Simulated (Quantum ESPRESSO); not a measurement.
**How field gradients follow strain in Cs2NaBiF6 (Fm-3m)**

```
BiCs2NaF6
1.0
    0.00000     4.67263     4.67263
    4.67263     0.00000     4.67263
    4.67263     4.67263     0.00000
Cs Na Bi F
2 1 1 6
Direct
  0.25000   0.25000   0.25000
  0.75000   0.75000   0.75000
  0.50000   0.50000   0.50000
  0.00000   0.00000   0.00000
  0.24453   0.24453   0.75547
  0.75547   0.75547   0.24453
  0.75547   0.24453   0.24453
  0.24453   0.75547   0.75547
  0.24453   0.75547   0.24453
  0.75547   0.24453   0.75547
```
The geometry is a computed Materials Project entry, not a measured one. It is Cs2NaBiF6 in Fm-3m; whether this form has been observed was not checked. Stability against distortions was not tested.

Isotropic strain: all lattice vectors are scaled together, so the volume changes by about three times as much; fractional positions kept.

Method: field gradients by the PAW reconstruction of the field gradient on a scalar-relativistic PBE ground state (a modified build of Quantum ESPRESSO, JTH datasets), 30 Ha, k-mesh 4×4×4 through Γ. Values are those of the named site's first atom. Cores are frozen. Against all-electron runs on small test molecules, this scheme's |Vzz| missed by −6 to +4 % (−29 % in KF) on F. Cs, Na, Bi had no test against all-electron runs. Spin–orbit coupling is left out, a limit on Cs, Bi.

Unchanged cell: Vzz F (a.u.) = 0.531.

### Question
How do these values move along the path (lattice scale factor: 0.98, 1.02)?

### Answer
```csv
lattice scale factor,Vzz F (a.u.)
0.98,0.464
1,0.531
1.02,0.594
```
